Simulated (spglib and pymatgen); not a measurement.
**Li$_{3}$ErCl$_{6}$: one structure**

Space group P321 (No. 150); a = 11.010 Å, b = 11.010 Å, c = 6.024 Å, α = 90.00°, β = 90.00°, γ = 120.00°

```
atom  site  symmetry       x       y       z
----  ----  --------  ------  ------  ------
Li      3f       .2.  0.6793  0.6793  0.5000
Li      3e       .2.  0.0000  0.3379  0.0000
Li      3e       .2.  0.0000  0.6563  0.0000
Er      2d       3..  0.3333  0.6667  0.4955
Er      1a       32.  0.0000  0.0000  0.0000
Cl      6g         1  0.1139  0.2300  0.2323
Cl      6g         1  0.1071  0.5460  0.2486
Cl      6g         1  0.4401  0.2140  0.2608
```

Problem. With the formal charges Li +1, Er +3, Cl -1, give the electrostatic site potentials and the Ewald energy per formula unit.

Solution. Ewald energy -77.58 eV per Li3ErCl6 (-7485 kJ/mol). Potentials: Li (3f) -10.02 V, Li (3e at 0.000, 0.338, 0.000) -10.16 V, Li (3e at 0.000, 0.656, 0.000) -10.84 V, Er (2d) -22.08 V, Er (1a) -21.50 V, Cl (6g at 0.114, 0.230, 0.232) 9.88 V, Cl (6g at 0.107, 0.546, 0.249) 9.70 V, Cl (6g at 0.440, 0.214, 0.261) 9.65 V (zero of potential: the cell average). This is the point-charge term alone, without repulsion, polarisation or covalency.

Coordinates from mp-676361 of the Materials Project (computed, not measured). Worked out with spglib and pymatgen to 0.01 Å.
